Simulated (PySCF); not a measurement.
Gas-phase reaction: 3 GeH4 + 4 C3H6 (propylene) → 3 Ge(CH3)4

Method: PySCF energies plus ideal-gas RRHO corrections (1 bar). † marks an energy on the PBE0/def2-TZVP geometry and frequencies. MP2 freezes the core. All species are closed-shell singlets. B3LYP is the form with VWN-RPA correlation. Ge: all electrons, no relativistic terms. MP2 isn't extrapolated to the basis-set limit.

BLYP/def2-TZVP† gives ΔH°(298 K) = -492 kJ.

Q: What do B3LYP/def2-TZVP†, MP2/def2-SVP†, PBE/def2-TZVP† give?

A: B3LYP/def2-TZVP†: -549 kJ; MP2/def2-SVP†: -630 kJ; PBE/def2-TZVP†: -621 kJ. For scale, ΔH°(298 K) is -492 kJ at this level, -669 kJ at ωB97M-V/def2-TZVP†, and runs from -765 to -272 kJ over the 18 levels computed.
